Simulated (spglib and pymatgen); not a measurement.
Total pair distribution g(r) of the ideal crystal, all pairs weighted alike, broadened by a Gaussian of σ = 0.08 Å:

(r (Å), g(r)): (2.7, 0.00); (2.8, 0.02); (2.9, 0.64); (3.0, 4.64); (3.1, 7.04); (3.2, 2.24); (3.3, 0.15); (3.4, 0.00); (3.5, 0.00); (3.6, 0.00); (3.7, 0.00); (3.8, 0.00); (3.9, 0.00); (4.0, 0.00); (4.1, 0.05); (4.2, 1.15); (4.3, 5.84); (4.4, 6.23); (4.5, 1.39); (4.6, 0.07); (4.7, 0.00); (4.8, 0.00); (4.9, 0.00); (5.0, 0.00); (5.1, 0.05); (5.2, 0.81); (5.3, 2.98); (5.4, 2.32); (5.5, 0.38); (5.6, 0.01); (5.7, 0.00); (5.8, 0.00); (5.9, 0.01); (6.0, 0.25)

Q: To which candidate does the pair distribution belong?
A. Li3Sb, Fm-3m (No. 225), a = b = c = 6.5449 Å, α = β = γ = 90.00°
B. HoSb, Fm-3m (No. 225), a = b = c = 6.1618 Å, α = β = γ = 90.00°
C. GaSb, F-43m (No. 216), a = b = c = 6.1372 Å, α = β = γ = 90.00°
D. Ho4Sb3, I-43d (No. 220), a = b = c = 9.1227 Å, α = β = γ = 90.00°

A: B, HoSb, Fm-3m (No. 225), a = b = c = 6.1618 Å, α = β = γ = 90.00°

Other candidates: GaSb, DFT-relaxed, Materials Project mp-1156; Ho4Sb3, DFT-relaxed, Materials Project mp-2124; Li3Sb, DFT-relaxed, Materials Project mp-2074.

The structure is the DFT-relaxed one (GGA, GGA+U or r2SCAN) of Materials Project entry mp-2050. Worked out with spglib and pymatgen to 0.01 Å.
